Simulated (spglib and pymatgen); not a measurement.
**Ba₅In₄Bi₅: one structure**

```yaml
crystal:
  lattice:
    - [10.78858, 0.00000, 0.00000]
    - [0.00000, 10.78858, 0.00000]
    - [0.00000, 0.00000, 9.15539]
  atoms:
    - { symbol: Ba, position: [0.00000, 0.00000, 0.19847] }
    - { symbol: Ba, position: [0.50000, 0.50000, 0.69847] }
    - { symbol: Ba, position: [0.18999, 0.60529, 0.37417] }
    - { symbol: Ba, position: [0.39471, 0.18999, 0.37417] }
    - { symbol: Ba, position: [0.81001, 0.39471, 0.37417] }
    - { symbol: Ba, position: [0.60529, 0.81001, 0.37417] }
    - { symbol: Ba, position: [0.31001, 0.10529, 0.87417] }
    - { symbol: Ba, position: [0.10529, 0.68999, 0.87417] }
    - { symbol: Ba, position: [0.68999, 0.89471, 0.87417] }
    - { symbol: Ba, position: [0.89471, 0.31001, 0.87417] }
    - { symbol: In, position: [0.68444, 0.57214, 0.03103] }
    - { symbol: In, position: [0.42786, 0.68444, 0.03103] }
    - { symbol: In, position: [0.31556, 0.42786, 0.03103] }
    - { symbol: In, position: [0.57214, 0.31556, 0.03103] }
    - { symbol: In, position: [0.81556, 0.07214, 0.53103] }
    - { symbol: In, position: [0.07214, 0.18444, 0.53103] }
    - { symbol: In, position: [0.18444, 0.92786, 0.53103] }
    - { symbol: In, position: [0.92786, 0.81556, 0.53103] }
    - { symbol: Bi, position: [0.00000, 0.00000, 0.81215] }
    - { symbol: Bi, position: [0.50000, 0.50000, 0.31215] }
    - { symbol: Bi, position: [0.89027, 0.69039, 0.19259] }
    - { symbol: Bi, position: [0.30961, 0.89027, 0.19259] }
    - { symbol: Bi, position: [0.10973, 0.30961, 0.19259] }
    - { symbol: Bi, position: [0.69039, 0.10973, 0.19259] }
    - { symbol: Bi, position: [0.60973, 0.19039, 0.69259] }
    - { symbol: Bi, position: [0.19039, 0.39027, 0.69259] }
    - { symbol: Bi, position: [0.39027, 0.80961, 0.69259] }
    - { symbol: Bi, position: [0.80961, 0.60973, 0.69259] }
```

### Question
Reduce this cell to its standard setting and name the space group.

### Answer
Tetragonal, point group 4mm, Pearson symbol tP28; the primitive cell holds 28 atoms. Sites, in one of the equivalent choices of origin:

Space group P4nc (No. 104); a = 10.789 Å, b = 10.789 Å, c = 9.155 Å, α = 90.00°, β = 90.00°, γ = 90.00°

| atom | site | symmetry | x | y | z |
|---|---|---|---|---|---|
| Ba | 2a | 4.. | 0.0000 | 0.0000 | 0.1985 |
| Ba | 8c | 1 | 0.3947 | 0.1900 | 0.3742 |
| In | 8c | 1 | 0.3156 | 0.4279 | 0.0310 |
| Bi | 2a | 4.. | 0.0000 | 0.0000 | 0.8121 |
| Bi | 8c | 1 | 0.1097 | 0.3096 | 0.1926 |

Coordinates from mp-31407 of the Materials Project (computed, not measured). (spglib and pymatgen; tolerance 0.01 Å.)
